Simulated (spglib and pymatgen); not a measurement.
**Yb2VO5: one structure**

Yb2VO5: monoclinic, a = 15.1383 Å, b = 7.0299 Å, c = 10.3299 Å, α = 90.00°, β = 121.78°, γ = 90.00°.

**Question.** Give the spacings of the planes (331) and (3 1 -1) and the angle between them.

**Answer.** d(331) = 1.899 Å, d(3 1 -1) = 4.097 Å, angle between normals 37.4°; both lie in the zone [-2 3 -3].

**Question.** Give the spacings of the planes (203) and (201) and the angle between them.

**Answer.** d(203) = 2.254 Å, d(201) = 4.234 Å, angle between normals 16.7°; both lie in the zone [010].

**Question.** Compute d for (3 -1 2) and (113) and their interplanar angle.

**Answer.** d(3 -1 2) = 2.341 Å, d(113) = 2.418 Å, angle between normals 44.0°; both lie in the zone [-5 -7 4].

Structure: Materials Project mp-1199587, relaxed with DFT. Analysis: spglib and pymatgen, 0.01 Å.
